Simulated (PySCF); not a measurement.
CH₅AlAsF, SMILES [AsH2][Al]([F])[CH3]. Atoms are numbered in the order given.

```xyz
9

Al    -0.9481     0.2787     0.2670
As     1.2919    -0.4524    -0.3538
H      1.7572    -0.3099     1.0970
H      1.6797     0.9885    -0.7014
F     -1.6167    -0.4872     1.5988
C     -2.0543     1.5779    -0.6721
H     -3.0524     1.1598    -0.8876
H     -1.6064     1.9150    -1.6205
H     -2.2108     2.4687    -0.0384
```

Geometry: B3LYP-D3(BJ)/def2-SVP. The structure was generated by enumeration; whether it is a known compound was not checked.

These are ωB97X/def2-TZVP (PySCF) values and carry that method's errors.

Atomic charges (e):

| atom | Mulliken | Löwdin | meta-Löwdin |
|---|---|---|---|
| Al1 | 0.66 | -0.05 | 0.98 |
| As2 | -0.25 | 0.16 | [?] |
| H3 | 0.06 | 0.01 | [?] |
| H4 | 0.05 | 0.00 | [?] |
| F5 | -0.36 | -0.05 | -0.54 |
| C6 | -0.59 | -0.50 | -0.66 |
| H7 | 0.14 | 0.14 | [?] |
| H8 | 0.14 | 0.14 | [?] |
| H9 | 0.14 | 0.14 | [?] |

**Question.** Complete the blanks. (The exact figures need the calculation; the answer reports its results.)

**Answer.** 
- As2, meta-Löwdin: -0.18
- H3, meta-Löwdin: 0.01
- H4, meta-Löwdin: 0.00
- H7, meta-Löwdin: 0.13
- H8, meta-Löwdin: 0.13
- H9, meta-Löwdin: 0.13
